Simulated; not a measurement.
# The 1T-SbTeBr bilayer (AA) between two gates

Aim: screening and gap of the neutral 1T-SbTeBr bilayer (AA) between oppositely charged gates.

Method: plane-wave DFT, PBE-D3(BJ), built-in PAW.

### 1. Set-up

The cell holds 6 atoms: 2 Br, 2 Sb and 2 Te. Its edges and angles: a = 4.197 Å, b = 4.197 Å, c = 49.574 Å, α = 90.0°, β = 90.0°, γ = 120.0°. Regions: layer 1: 1T-SbTeBr, 3 atoms (1 Br, 1 Sb and 1 Te); layer 2: 1T-SbTeBr, 3 atoms (1 Br, 1 Sb and 1 Te). Vacuum lies along c.

### 2. Relaxation

The starting cell is a guess, so the in-plane lattice and the atoms are relaxed first, with the slab cut off from its images along the normal.

The input, input.yaml:

```yaml
crystal:
  lattice:
    - [4.1965, 0.0, 0.0]
    - [-2.09825, 3.634275607, 0.0]
    - [0.0, 0.0, 49.5740008036]
  atoms:
    - { symbol: Br, position: [0.6666666667, 0.3333333333, 0.4064630587] }
    - { symbol: Sb, position: [0.0, 0.0, 0.4349209395] }
    - { symbol: Te, position: [0.3333333333, 0.6666666667, 0.467220721] }
    - { symbol: Br, position: [0.6666666667, 0.3333333333, 0.532779279] }
    - { symbol: Sb, position: [0.0, 0.0, 0.5612371598] }
    - { symbol: Te, position: [0.3333333333, 0.6666666667, 0.5935369413] }
  periodic: [true, true, false]
kpoints:
  mp_grid: { grid: [12, 12, 1] }
hamiltonian:
  xc: pbe
  dispersion: d3bj
scf:
  occupations: { method: fermi_dirac, width: 0.05 }
  convergence: { dr2_threshold: 1.0e-09 }
relax:
  f_tol: 0.004
  max_steps: 90
  cell: {}
output:
  write_potential: true
  write_density: true
  volumetric_format: npy
```

Run with:

```sh
$ dft run input.yaml --threads 4 --pin off --max-ram 12288MiB --backend cpu --events-out ev --progress --plain --runs-dir out
```

Numbers of over 12 decimals in the logs are rounded to 6 here.

Output:

```text
Warning: relax.cell: scf.convergence.dr2_threshold = 1e-9 eV is looser than the 1.61513007737e-10 eV advised for a relaxation that steers and ends on the stress (1e-10 eV for each atom of the cell: 6, times the square of relax.cell.stress_2d_tol = 0.05 N/m over 19.3 Å (the atoms' height at the walk's start and 5 Å past either face), 2.594e-2 GPa, over a crystal's default 0.05). What an SCF threshold leaves in a stress goes as its square root, and in the free energy as the threshold itself, and one threshold admits the most on a small cell: [figures from the program's tests cut] Set scf.convergence.dr2_threshold to 1.61513007737e-10 eV or tighter. [rest of the remark cut]
Engine: dft, x86_64-unknown-linux-gnu
Pseudopotentials: kind: paw
Pseudopotential: Br, paw, valence charge 7, recommended cutoff 420 eV (normal), Br.paw
Pseudopotential: Sb, paw, valence charge 15, recommended cutoff 420 eV (normal), Sb.paw
Pseudopotential: Te, paw, valence charge 16, recommended cutoff 420 eV (normal), Te.paw
Functional definition: PBE
  parameter kappa = 0.804
  parameter beta = 0.066725
  exchange = pbe_x(kappa = kappa, mu = beta*pi^2/3)
  correlation = pbe_c(beta = beta)
Crystal: 6 atoms, lattice volume = 756.065 Å³
Basis set: ecut = 420 eV, 14559 PW (Γ), exchange–correlation on 60×60×720 points (8 copies of the dense FFT grid, shifted against one another)
Bands: 46, of which v1, the nominal top of the filled ones, is band 38 counted from 1 (37 counted from 0)
Symmetry: 6 space group operations
Space group: P3m1 (ITA 156), of the structure as read, at distance tolerance 9.1e-5 Å
k-points: 19 of 144 (time reversal used)
Non-local potential: Br, projectors of the file, l = 0: 2, l = 1: 2, l = 2: 2
Non-local potential: Sb, projectors of the file, l = 0: 2, l = 1: 2, l = 2: 2, l = 3: 2
Non-local potential: Te, projectors of the file, l = 0: 2, l = 1: 2, l = 2: 2, l = 3: 2
PAW form: soft (Blöchl's): semilocal exchange-correlation on the pseudo side does not see the compensation charge
PAW one-centre angular grid: Br, 110 points (default); XC on 64 Gauss nodes
PAW one-centre angular grid: Sb, 590 points (default); XC on 64 Gauss nodes
PAW one-centre angular grid: Te, 590 points (default); XC on 64 Gauss nodes
Initial density: superposition of atomic densities (neutral atoms: chi_scale 0, normalization atom), corrected by the library's trained network
Initial wavefunctions: pseudopotential atomic-orbital guess
Functional: x = pbe(κ = 0.804, μ = 0.219515), c = pbe(β = 0.066725)
SCF iter   1: F=—  HF=-32498.464550 eV  |F-HF|=—  |Δ(HF+E_count)|=         —  Δρ=1.09e-3  dr2=1.21e-1  ethr=1.77e-3  ⟨swp⟩=21.5  Hψ=6232  notcnv=0  defer=3
preconditioner: auto → Resta (q_TF=auto, 1.860 Å⁻¹)  ε∞=1.8  [insulator: Δε(μ)=0.569 eV  Ē_g=9.181 eV  σ=0.050 eV  W_gap=0.99  n_scr=94 (ndim 8)  ℏωp=8.1 eV  f_vac=0.737  D(μ)=0.00/eV (n_scr^D=0)  ε∞_Penn≈1.8  vacuum switching on, ρ_ref=6.1e-3 e/Å³]
SCF iter   2: F=—  HF=-32498.499608 eV  |F-HF|=—  |Δ(HF+E_count)|=   3.51e-2  Δρ=2.26e-3  dr2=5.30e-1  ethr=1.59e-4  ⟨swp⟩=5.0  Hψ=2347  notcnv=0  defer=41
SCF iter   3: F=—  HF=-32498.453374 eV  |F-HF|=—  |Δ(HF+E_count)|=   4.62e-2  Δρ=4.12e-4  dr2=6.33e-3  ethr=1.59e-4  ⟨swp⟩=3.9  Hψ=1454  notcnv=0  defer=40
SCF iter   4: F=—  HF=-32498.454013 eV  |F-HF|=—  |Δ(HF+E_count)|=   6.38e-4  Δρ=1.75e-4  dr2=6.04e-4  ethr=8.33e-6  ⟨swp⟩=2.8  Hψ=1584  notcnv=0  defer=40
SCF iter   5: F=—  HF=-32498.454278 eV  |F-HF|=—  |Δ(HF+E_count)|=   2.65e-4  Δρ=1.45e-4  dr2=1.75e-3  ethr=7.95e-7  ⟨swp⟩=3.4  Hψ=1641  notcnv=0  defer=40
SCF iter   6: F=—  HF=-32498.454152 eV  |F-HF|=—  |Δ(HF+E_count)|=   1.25e-4  Δρ=4.55e-5  dr2=1.01e-4  ethr=7.95e-7  ⟨swp⟩=2.3  Hψ=1034  notcnv=0  defer=40
SCF iter   7: F=—  HF=-32498.454150 eV  |F-HF|=—  |Δ(HF+E_count)|=   2.24e-6  Δρ=1.55e-5  dr2=3.49e-6  ethr=1.33e-7  ⟨swp⟩=2.6  Hψ=1291  notcnv=0  defer=40
SCF iter   8: F=—  HF=-32498.453930 eV  |F-HF|=—  |Δ(HF+E_count)|=   2.20e-4  Δρ=4.80e-6  dr2=2.51e-7  ethr=4.59e-9  ⟨swp⟩=2.9  Hψ=1659  notcnv=0  defer=40
SCF iter   9: F=—  HF=-32498.453930 eV  |F-HF|=—  |Δ(HF+E_count)|=   2.51e-7  Δρ=1.70e-6  dr2=2.65e-8  ethr=3.30e-10  ⟨swp⟩=3.0  Hψ=1717  notcnv=0  defer=40
SCF iter  10: F=—  HF=-32498.453930 eV  |F-HF|=—  |Δ(HF+E_count)|=   1.74e-8  Δρ=4.40e-7  dr2=2.08e-9  ethr=3.49e-11  ⟨swp⟩=3.0  Hψ=1721  notcnv=0  defer=40
SCF iter  11: F=-32498.453930 eV  HF=-32498.453930 eV  |F-HF|=8.73e-11  |Δ(HF+E_count)|=   3.75e-9  Δρ=1.73e-7  dr2=9.35e-10  ethr=1.32e-12  ⟨swp⟩=11.3  Hψ=6247  notcnv=0
SCF 1 converged in 11 iterations: F = -32498.453930 eV  dr2 = 9.35e-10
  greatest PAW one-centre occupation: 0.998 electrons in one spin orbital (limit 2), on the Te atom at site 2 (counted from 0), in its partial waves of l = 2
relax step   1: F+E_penalty+E_count = -32498.45393021 eV  Δ(F+E_penalty+E_count) = +0.000e0 eV  max|allowed force component| = 1.763e0 eV/Å  Δτ_max = 0.0000 Å  P = +7.097 N/m  Ω = 756.065 Å³  fix = [c, alpha, beta]  reactions: c +0.000 N/m  (11 SCF iters, accepted)
Crystal: 6 atoms, lattice volume = 766.615 Å³
Basis set: ecut = 420 eV, 14895 PW (Γ), exchange–correlation on 60×60×720 points (8 copies of the dense FFT grid, shifted against one another)
Initial density: handed on by an earlier stage of this run
Initial wavefunctions: those handed on with the density
iter 1 solved again at ethr=5.53e-4 eV; its pass at ethr=3.10e-3 eV (dr2=4.20e-1 eV) is discarded
SCF iter   1: F=—  HF=-32499.203881 eV  |F-HF|=—  |Δ(HF+E_count)|=         —  Δρ=2.65e-3  dr2=4.25e-1  ethr=5.53e-4  ⟨swp⟩=2.2  Hψ=5644  notcnv=0
preconditioner: auto → Resta (q_TF=auto, 1.856 Å⁻¹)  ε∞=1.8  [insulator: Δε(μ)=1.081 eV  Ē_g=8.794 eV  σ=0.050 eV  W_gap=1.00  n_scr=94 (ndim 8)  ℏωp=8.0 eV  f_vac=0.731  D(μ)=0.00/eV (n_scr^D=0)  ε∞_Penn≈1.8  vacuum switching on, ρ_ref=5.6e-3 e/Å³]
SCF iter   2: F=—  HF=-32499.367852 eV  |F-HF|=—  |Δ(HF+E_count)|=   1.64e-1  Δρ=4.67e-3  dr2=3.44e0  ethr=5.53e-4  ⟨swp⟩=5.4  Hψ=2460  notcnv=0  defer=19  recentre
preconditioner: auto → LDOS  [insulator: Δε(μ)=0.182 eV  Ē_g=7.966 eV  σ=0.050 eV  W_gap=0.72  n_scr=94 (ndim 8)  ℏωp=7.8 eV  f_vac=0.731  D(μ)=0.67/eV (n_scr^D=6)  ε∞_Penn≈2.0  β→1.0]
SCF iter   3: F=—  HF=-32499.174587 eV  |F-HF|=—  |Δ(HF+E_count)|=   1.93e-1  Δρ=1.77e-3  dr2=1.76e-1  ethr=5.53e-4  ⟨swp⟩=4.3  Hψ=1636  notcnv=0  defer=33
SCF iter   4: F=—  HF=-32499.160636 eV  |F-HF|=—  |Δ(HF+E_count)|=   1.40e-2  Δρ=6.61e-4  dr2=3.30e-2  ethr=2.31e-4  ⟨swp⟩=3.3  Hψ=1548  notcnv=0  defer=30
[...]
SCF iter   6: F=—  HF=-32499.229527 eV  |F-HF|=—  |Δ(HF+E_count)|=   5.36e-4  Δρ=8.65e-5  dr2=1.18e-4  ethr=9.19e-6  ⟨swp⟩=1.9  Hψ=1008  notcnv=0  defer=29
SCF iter   7: F=—  HF=-32499.229502 eV  |F-HF|=—  |Δ(HF+E_count)|=   2.52e-5  Δρ=3.83e-5  dr2=1.96e-5  ethr=1.55e-7  ⟨swp⟩=3.0  Hψ=1551  notcnv=0  defer=28
SCF iter   8: F=—  HF=-32499.229512 eV  |F-HF|=—  |Δ(HF+E_count)|=   1.07e-5  Δρ=1.62e-5  dr2=1.17e-6  ethr=2.57e-8  ⟨swp⟩=2.0  Hψ=1219  notcnv=0  defer=28
SCF iter   9: F=—  HF=-32499.229291 eV  |F-HF|=—  |Δ(HF+E_count)|=   2.22e-4  Δρ=3.69e-6  dr2=1.22e-7  ethr=1.54e-9  ⟨swp⟩=3.3  Hψ=1903  notcnv=0  defer=27
SCF iter  10: F=—  HF=-32499.229291 eV  |F-HF|=—  |Δ(HF+E_count)|=   1.14e-7  Δρ=1.05e-6  dr2=1.12e-8  ethr=1.60e-10  ⟨swp⟩=3.2  Hψ=1597  notcnv=0  defer=27
SCF iter  11: F=—  HF=-32499.229291 eV  |F-HF|=—  |Δ(HF+E_count)|=   1.48e-8  Δρ=3.52e-7  dr2=1.86e-9  ethr=1.48e-11  ⟨swp⟩=3.2  Hψ=1573  notcnv=0  defer=27
SCF iter  12: F=-32499.229291 eV  HF=-32499.229291 eV  |F-HF|=2.26e-10  |Δ(HF+E_count)|=  5.38e-10  Δρ=1.10e-7  dr2=2.53e-10  ethr=1.32e-12  ⟨swp⟩=11.2  Hψ=6010  notcnv=0
SCF 3 converged in 12 iterations: F = -32499.229291 eV  dr2 = 2.53e-10
relax step   3: F+E_penalty+E_count = -32499.22929068 eV  Δ(F+E_penalty+E_count) = -7.217e-2 eV  max|allowed force component| = 1.328e-1 eV/Å  Δτ_max = 0.1798 Å  P = -0.322 N/m  Ω = 756.782 Å³  energy of the carried Pulay correction = -2.764e-5 eV  fix = [c, alpha, beta]  reactions: c -0.000 N/m  (12 SCF iters, accepted)
[...]
relax step   4: F+E_penalty+E_count = -32499.23519126 eV  Δ(F+E_penalty+E_count) = -5.901e-3 eV  max|allowed force component| = 2.402e-2 eV/Å  Δτ_max = 0.0688 Å  P = -0.220 N/m  Ω = 749.694 Å³  energy of the carried Pulay correction = +2.467e-4 eV  fix = [c, alpha, beta]  reactions: c -0.000 N/m  (13 SCF iters, accepted)
[...]
relax step   5: F+E_penalty+E_count = -32499.23556144 eV  Δ(F+E_penalty+E_count) = -3.702e-4 eV  max|allowed force component| = 2.054e-2 eV/Å  Δτ_max = 0.0058 Å  P = -0.025 N/m  Ω = 747.942 Å³  energy of the carried Pulay correction = +3.149e-4 eV  fix = [c, alpha, beta]  reactions: c -0.000 N/m  (9 SCF iters, accepted)
[...]
relax step   6: F+E_penalty+E_count = -32499.23571496 eV  Δ(F+E_penalty+E_count) = -1.535e-4 eV  max|allowed force component| = 9.141e-4 eV/Å  Δτ_max = 0.0081 Å  P = +0.002 N/m  Ω = 746.620 Å³  energy of the carried Pulay correction = +3.665e-4 eV  fix = [c, alpha, beta]  reactions: c +0.000 N/m  (8 SCF iters, accepted)
Initial wavefunctions: pseudopotential atomic-orbital guess (no wavefunctions were taken with the density)
iter 1 solved again at ethr=2.05e-6 eV; its pass at ethr=3.10e-3 eV (dr2=1.56e-3 eV) is discarded
SCF iter   1: F=—  HF=-32499.235598 eV  |F-HF|=—  |Δ(HF+E_count)|=         —  Δρ=5.30e-6  dr2=4.47e-8  ethr=2.05e-6  ⟨swp⟩=5.4  Hψ=9089  notcnv=0
eigensolver tolerance schedule: the retry pair's looser diagonalisation over-reported the residual by 34826.35 of it (diagonalisation noise at an unbounded share of the residual, at the tolerance the schedule requests for it); recorded, not acted on — ethr = c·dr2/N_el stays at c = 1.0e-1
SCF iter   2: F=—  HF=-32499.235373 eV  |F-HF|=—  |Δ(HF+E_count)|=   2.25e-4  Δρ=2.92e-6  dr2=3.89e-8  ethr=5.89e-11  ⟨swp⟩=6.0  Hψ=3370  notcnv=0
SCF iter   3: F=—  HF=-32499.235373 eV  |F-HF|=—  |Δ(HF+E_count)|=   1.28e-8  Δρ=1.39e-6  dr2=7.74e-9  ethr=5.12e-11  ⟨swp⟩=3.3  Hψ=1721  notcnv=0
SCF iter   4: F=—  HF=-32499.235373 eV  |F-HF|=—  |Δ(HF+E_count)|=   8.22e-9  Δρ=5.14e-7  dr2=2.53e-8  ethr=1.02e-11  ⟨swp⟩=2.9  Hψ=1500  notcnv=0  recentre
SCF iter   5: F=—  HF=-32499.235373 eV  |F-HF|=—  |Δ(HF+E_count)|=   1.22e-9  Δρ=3.44e-7  dr2=5.29e-9  ethr=1.02e-11  ⟨swp⟩=2.3  Hψ=1105  notcnv=0
SCF iter   6: F=-32499.235373 eV  HF=-32499.235373 eV  |F-HF|=4.58e-10  |Δ(HF+E_count)|=  8.00e-11  Δρ=9.32e-8  dr2=2.35e-10  ethr=1.32e-12  ⟨swp⟩=14.2  Hψ=6774  notcnv=0
SCF 7 converged in 6 iterations: F = -32499.235373 eV  dr2 = 2.35e-10
relax step   7: F+E_penalty+E_count = -32499.23537327 eV  Δ(F+E_penalty+E_count) = +3.417e-4 eV  max|allowed force component| = 9.044e-4 eV/Å  Δτ_max = 0.0000 Å  P = +0.001 N/m  Ω = 746.620 Å³  fix = [c, alpha, beta]  reactions: c +0.000 N/m  stress off target by 8.47e-4 N/m on what of the cell is left free  SCF on the basis re-selected at this cell (its energy is not comparable with the rows above)  (6 SCF iters)
basis re-selected at this cell: Δ(F+E_penalty+E_count) = +3.417e-4 eV, ΔP = -0.002 N/m vs the last step (what re-selecting the basis moved, of the pressure what is left beyond the Pulay correction that the steps carried, after the strain that the cell walked since its last selection, with what the two solves' SCF thresholds leave and, on support functions, any second-order correction that the steps lacked; it is no m [...]
SCF converged after 6 iterations
Free energy (F): -32499.235373 eV
Harris-Foulkes:  -32499.235373 eV  (|F-HF|=4.58e-10)
Internal energy: -32499.235310 eV  (E = F + TS)
E sigma→0 (E₀):  -32499.235342 eV
Entropy (-TS):   -0.000063 eV (-0.011 meV/atom)
Fermi energy:    -4.924664 eV
--- Per-component energies (eV) ---
  E_band       = -1920.809567
  E_kinetic    = 1037.586869
  E_local      = -295056.734116  (includes V_loc(G=0)·N_el)
  E_nonlocal   = 241.603106
  E_hartree    = 147113.040526
  E_xc         = -1052.543349
  E_vxc        = -605.025391  (∫ρ·V_xc dr)
  E_paw        = -22964.550848  (= ΣΔE_a)
  E_vpaw       = -1764.324626  (= ΣTr[D̂ρ^β])
  E_aug_tail   = -0.000397  (compensation charges beyond the density's cutoff)
  E_ewald      = 138184.193104
  E_disp       = -1.830204  (pairwise vdW)
  E_smearing   = -0.000063  (= −TS)
  E_closure    = -0.000000  (closes the sum)
  Σ components = -32499.235373   (vs F -32499.235373, Δ=0.00e0)
--- Forces (eV/Å), atoms counted from 1 ---
  atom   1  Br     0.00000000     0.00000000     0.00059167
  atom   2  Sb     0.00000000    -0.00000000    -0.00024831
  atom   3  Te    -0.00000000    -0.00000000    -0.00064255
  atom   4  Br     0.00000000     0.00000000     0.00090437
  atom   5  Sb    -0.00000000    -0.00000000    -0.00039632
  atom   6  Te     0.00000000     0.00000000    -0.00020878
  max |Σ_I F_I| component: 7.80e-8 eV/Å
--- 2D stress c σ (N/m, compression-positive) ---
        0.000847       0.000000       0.000000
        0.000000       0.000847       0.000000
        0.000000       0.000000       0.000000
  P = ½ c Tr σ = 0.0008 N/m
--- Band table (eV; the first three rows and the last of 19) ---
  k-point 0: bands = [... 34 lower, -6.6875, -5.9443, -5.9443, -5.5645, -4.6659, -3.9700, -3.9700, -3.8302, ... 4 higher]
  k-point 1: bands = [... 34 lower, -6.5796, -6.1322, -5.9954, -5.3931, -4.3734, -3.9407, -3.8529, -3.4962, ... 4 higher]
  k-point 2: bands = [... 34 lower, -6.7233, -6.2082, -6.1180, -5.3561, -4.2923, -3.5857, -3.4345, -3.3004, ... 4 higher]
  k-point 18: bands = [... 34 lower, -7.0232, -6.7417, -6.6910, -5.7673, -3.7203, -2.7656, -2.5829, -2.5701, ... 4 higher]
  the weakly bound empty levels are not read free of the cell's end (no_gap_told)
--- Relaxed structure (6 steps of the walk, 6 accepted, 1 SCFs on fresh bases) ---
  F+E_penalty+E_count = -32499.23537327 eV   max|allowed force component| = 9.044e-4 eV/Å   (the final SCF, on the basis selected at the relaxed cell)
  cell:  # Å, volume = 746.6203 Å³
    - [4.170207, -9.73042572042093e-19, 0]
    - [-2.085103, 3.611505, 0]
    - [0, 0, 49.5740008036]
  atoms:
    - { symbol: Br, position: [0.666667, 0.333333, 0.397378] }
    - { symbol: Sb, position: [-1.4190467899259036e-18, 0, 0.433839] }
    - { symbol: Te, position: [0.333333, 0.666667, 0.468902] }
    - { symbol: Br, position: [0.666667, 0.333333, 0.529378] }
    - { symbol: Sb, position: [6.011002318629398e-18, 0, 0.565820] }
    - { symbol: Te, position: [0.333333, 0.666667, 0.600840] }
```

Run time: 3.7 min. Hardware: 4 threads of Intel Xeon Platinum 8259CL at 2.50GHz (Skylake/Cascade Lake), shared host; peak memory 1.5 GiB; 14 min of CPU time.

Relaxation path:

```csv
step,energy less that of the first step (eV),largest force component (eV/Å),volume (Å³)
1,0.0000,1.7632,756.06
2,-0.7032,0.5007,766.61
3,-0.7754,0.1328,756.78
4,-0.7813,0.0240,749.69
5,-0.7816,0.0205,747.94
6,-0.7818,0.0009,746.62
7*,-0.7814,0.0009,746.62
```

Relaxation steps marked * repeat the geometry before them on a plane-wave basis chosen anew for their cell, so energy and pressure can jump there.

Forces are held to the 6 operations that the run works with; a distortion that breaks them can't arise in this run.

```csv
cell as run,before,after,change
a (Å),4.197,4.170,-0.6 %
b (Å),4.197,4.170,-0.6 %
```

The atoms that moved most (Å, along periodic axes as changes of fractional coordinates times the final cell, across vacuum about the mean position):

```csv
atom,dx,dy,dz,length
Br1,0.000,0.000,-0.450,0.450
Te6,0.000,0.000,0.362,0.362
Sb5,0.000,0.000,0.227,0.227
Br4,0.000,0.000,-0.169,0.169
Te3,0.000,0.000,0.083,0.083
Sb2,0.000,0.000,-0.054,0.054
```

Final coordinates:

```cif
data_structure
_symmetry_space_group_name_H-M 'P 1'
_symmetry_Int_Tables_number 1
_cell_length_a 4.1702
_cell_length_b 4.1702
_cell_length_c 49.5740
_cell_angle_alpha 90.000
_cell_angle_beta 90.000
_cell_angle_gamma 120.000
_cell_volume 746.62
loop_
_atom_site_label
_atom_site_type_symbol
_atom_site_fract_x
_atom_site_fract_y
_atom_site_fract_z
_atom_site_occupancy
Br1 Br 0.66667 0.33333 0.39738 1
Sb2 Sb 0.00000 0.00000 0.43384 1
Te3 Te 0.33333 0.66667 0.46890 1
Br4 Br 0.66667 0.33333 0.52938 1
Sb5 Sb 0.00000 0.00000 0.56582 1
Te6 Te 0.33333 0.66667 0.60084 1
```

The lattice constant a goes from 4.197 to 4.170 Å.

(Part 1 of 3 ends here.)

[Logs are printed without paths, hosts, clocks, repeated set-up lines and the standing remarks that a program may print on its own settings, such as how far it seeks lower states.]

[Hosts, paths, dates, database ids (printed as entryN), source tags and the programs' standing remarks are cut or masked in the printed files.]

[Maps of the electrostatic potential energy from the program leave out the sawtooth potential of an applied field or a dipole correction, so their vacuum need not be flat; planar profiles and work functions include it.]
